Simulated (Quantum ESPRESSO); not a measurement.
## Quick settings and what they miss: In2AgTe3I (P1, 7 atoms in the cell)

Self-consistent single point.

```xyz
7
Lattice="7.5099 -2.2716 0.0000 7.5099 2.2716 0.0000 -1.1783 0.0000 7.9963" Properties=species:S:1:pos:R:3 pbc="T T T"
In     5.7010    -0.0271     6.5007
In     2.7669     0.0077     0.4859
Ag     9.5447     0.0309     4.4457
Te    15.0187    -0.0887     0.1319
Te    11.1132     0.0467     2.0126
Te     2.9169     0.0176     5.9122
I      6.7407     0.0128     4.0000
```

Method of the run: PBEsol, GBRV 1.5 ultrasoft (PBESOL) pseudopotentials (plane waves; Quantum ESPRESSO 7.5).

Base settings: ecutwfc = 40 Ry; ecutrho = 320 Ry; occupations = smearing; smearing = gauss; degauss = 0.000734986 Ry; K_POINTS = automatic 3 3 2 0 0 0; conv_thr = 1e-10 Ry.

Tight run (finer mesh or higher cutoff; not a proven limit): ecutwfc: 40 Ry → 56 Ry; ecutrho: 320 Ry → 448 Ry; conv_thr: 1e-10 Ry → 7.3e-11 Ry; K_POINTS: automatic 3 3 2 0 0 0 → automatic 5 5 3 0 0 0. It gave top of the valence band (on the code's own zero) 4.45 eV; gap on the k-point mesh 0.33 eV; pressure -1.84 GPa; largest force (vector length) 0.699 eV/Å.

Quick runs, as changes from the base:
- A: the base itself
- B: degauss: 0.000734986 Ry → 0.036749 Ry; pseudopotentials: {In: in_pbesol_v1.4.uspp.F.UPF, Ag: ag_pbesol_v1.4.uspp.F.UPF, Te: te_pbesol_v1.uspp.F.UPF, I: i_pbesol_v1.uspp.F.UPF} → {In: in_lda_v1.4.uspp.F.UPF, Ag: ag_lda_v1.4.uspp.F.UPF, Te: te_lda_v1.uspp.F.UPF, I: i_lda_v1.uspp.F.UPF}; K_POINTS: automatic 3 3 2 0 0 0 → automatic 4 4 4 0 0 0 [LDA (PZ)]
- C: ecutwfc: 40 Ry → 20 Ry; ecutrho: 320 Ry → 160 Ry; K_POINTS: automatic 3 3 2 0 0 0 → automatic 4 4 4 0 0 0

Energies are extrapolated to zero smearing width, which holds to low order in the width alone (under cold and Methfessel-Paxton smearing the free energy itself is taken).

Dashes: energy of B, another energy zero.

† marks runs with another functional, U, potentials or spin treatment: their distance from the tight run is not a convergence error alone.

The count of work is k-points × plane waves × bands × iterations; it is no time. Core times come from one kind of shared machine and are given to one figure; runs under 30 s give none.

The starting cell comes from a database of computed structures (which also holds hypothetical and non-ambient phases and stackings), without a prior relaxation at this level. Its atoms were displaced at random from the sites of space group no. 8. Spin-orbit coupling is off.

| run | energy less tight (meV/atom) | pressure less tight (GPa) | largest miss in a force vector (eV/Å) | count of work / tight | core time / tight (rough) |
|---|---|---|---|---|---|
| A | 41.9 | -0.10 | 0.051 | 0.16 | 0.3 |
| B† | – | -1.35 | 0.105 | 0.57 | 0.4 |
| C | 5153.9 | -101.97 | 0.054 | 0.20 | 0.2 |

Among the runs at the tight run's level, the energy misses run from 41.9 to 5153.9 meV/atom.
